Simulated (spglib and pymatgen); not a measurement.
# CaHoV$_{2}$O$_{6}$: a form to analyse

```yaml
crystal:
  lattice:
    - [5.34993, 0.00000, 0.00000]
    - [0.00000, 5.58104, 0.00000]
    - [-5.25072, 0.00000, 7.64196]
  atoms:
    - { symbol: Ca, position: [0.26540, 0.69680, 0.75150] }
    - { symbol: Ca, position: [0.26540, 0.30320, 0.25150] }
    - { symbol: Ho, position: [0.72730, 0.18370, 0.74890] }
    - { symbol: Ho, position: [0.72730, 0.81630, 0.24890] }
    - { symbol: V, position: [0.00150, 0.74650, 0.99990] }
    - { symbol: V, position: [0.00150, 0.25350, 0.49990] }
    - { symbol: V, position: [0.49920, 0.74620, 0.49990] }
    - { symbol: V, position: [0.49920, 0.25380, 0.99990] }
    - { symbol: O, position: [0.12720, 0.72010, 0.23870] }
    - { symbol: O, position: [0.12720, 0.27990, 0.73870] }
    - { symbol: O, position: [0.75520, 0.44620, 0.94440] }
    - { symbol: O, position: [0.75520, 0.55380, 0.44440] }
    - { symbol: O, position: [0.35850, 0.44310, 0.55300] }
    - { symbol: O, position: [0.35850, 0.55690, 0.05300] }
    - { symbol: O, position: [0.65760, 0.95920, 0.95030] }
    - { symbol: O, position: [0.65760, 0.04080, 0.45030] }
    - { symbol: O, position: [0.25830, 0.96090, 0.55230] }
    - { symbol: O, position: [0.25830, 0.03910, 0.05230] }
    - { symbol: O, position: [0.84990, 0.21570, 0.26110] }
    - { symbol: O, position: [0.84990, 0.78430, 0.76110] }
```

Q: Compute the reciprocal basis b1, b2, b3 (a_i·b_j = 2π δ_ij).

A: rows in 1/Å:
```
1.1744  0.0000  0.8069
0.0000  1.1258  0.0000
0.0000  0.0000  0.8222
```

Zone volume 1.087 Å⁻³.

Q: How many irreducible k-points remain of a Γ-centred 5×4×3 mesh, with time reversal?

A: 24 of 60.

The structure is the DFT-relaxed one (GGA, GGA+U or r2SCAN) of Materials Project entry mp-1041222. (spglib and pymatgen; tolerance 0.01 Å.)
